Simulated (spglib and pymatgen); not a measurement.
CsRb structure problem

This cell was written in a non-standard basis with a shifted origin.

```
CELL_PARAMETERS angstrom
      3.03786    -4.25315    -8.38994
      6.07573     0.00000     8.38994
     -3.03786    -4.25315     0.00000
ATOMIC_POSITIONS crystal
  Cs 0.96685 0.54358 0.50556
  Cs 0.46685 0.04358 0.00556
  Rb 0.96685 0.04358 0.50556
  Rb 0.46685 0.54358 0.00556
```

**Question.** What is the symmetry of this crystal? Give space group, standard cell and sites.

**Answer.** Orthorhombic, point group mmm, Pearson symbol oS4; the primitive cell holds 2 atoms. Sites, in one of the equivalent choices of origin:

Space group Cmmm (No. 65); a = 6.0757 Å, b = 8.5063 Å, c = 8.3899 Å, α = β = γ = 90.00°

| atom | site | symmetry | x | y | z |
|---|---|---|---|---|---|
| Cs | 2a | mmm | 0.0000 | 0.0000 | 0.0000 |
| Rb | 2c | mmm | 0.0000 | 0.5000 | 0.5000 |

The structure is the DFT-relaxed one (GGA, GGA+U or r2SCAN) of Materials Project entry mp-1225895. (spglib and pymatgen; tolerance 0.01 Å.)
